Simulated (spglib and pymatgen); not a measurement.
Space group I4mm (No. 107); a = 4.2380 Å, b = 4.2380 Å, c = 9.8399 Å, α = 90.00°, β = 90.00°, γ = 90.00°

```tsv
atom	site	symmetry	x	y	z
Ce	2a	4mm	0.0000	0.0000	0.0004
Si	2a	4mm	0.0000	0.0000	0.4172
Si	4b	2mm.	0.0000	0.5000	0.2669
Ir	2a	4mm	0.0000	0.0000	0.6575
```

**Question.** List the spots of the zero-order Laue zone for the beam along [210].

**Answer.** one of each Friedel pair, out to 0.89 1/Å (kinematic intensities, thin crystal, no double diffraction; above 0.5 % of the strongest):

```csv
hkl,g (1/Å),d (Å),I (%)
002,0.203,4.920,14
004,0.407,2.460,61
1 -2 1,0.537,1.861,16
1 -2 -1,0.537,1.861,16
1 -2 3,0.609,1.641,100
1 -2 -3,0.609,1.641,100
006,0.610,1.640,45
1 -2 5,0.733,1.365,40
1 -2 -5,0.733,1.365,40
008,0.813,1.230,58
1 -2 7,0.886,1.129,7.5
1 -2 -7,0.886,1.129,7.5
```

Structure: Materials Project mp-1068906, relaxed with DFT. Worked out with spglib and pymatgen to 0.01 Å.
